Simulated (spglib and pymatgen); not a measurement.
Simulated powder pattern, Co Kα, λ = 1.79026 Å (kinematic, ideal powder, no thermal factors, no anomalous dispersion; the 14 strongest lines at most, above 1 %, up to 2θ = 90°):

```
2θ (°)  I/Imax (%)
------  ----------
36.18          100
39.14           20
41.25           58
43.70           27
43.71           24
46.50           27
47.11           25
47.76           37
49.33           15
66.72           15
66.73           14
72.03           13
79.53           14
81.81           15
```

Task: Which structure gives this pattern?
A. Ce2InCu2, P4/mbm (No. 127), a = b = 7.6554 Å, c = 3.7989 Å, α = β = γ = 90.00°
B. CeIn2Rh, Cmcm (No. 63), a = 4.4219 Å, b = 10.0619 Å, c = 8.2132 Å, α = β = γ = 90.00°
C. CePt4Rh, P-6m2 (No. 187), a = b = 5.3699 Å, c = 4.4361 Å, α = β = 90.00°, γ = 120.00°
D. CeRuRh, Imma (No. 74), a = 5.0950 Å, b = 5.3998 Å, c = 7.9343 Å, α = β = γ = 90.00°

Result: B, CeIn2Rh, Cmcm (No. 63), a = 4.4219 Å, b = 10.0619 Å, c = 8.2132 Å, α = β = γ = 90.00°

Other candidates: CePt4Rh, DFT-relaxed, Materials Project mp-1226629; CeRuRh, DFT-relaxed, Materials Project mp-1226581; Ce2InCu2, DFT-relaxed, Materials Project mp-1206783.

Structure: Materials Project mp-1206576, relaxed with DFT. Analysis: spglib and pymatgen, 0.01 Å.
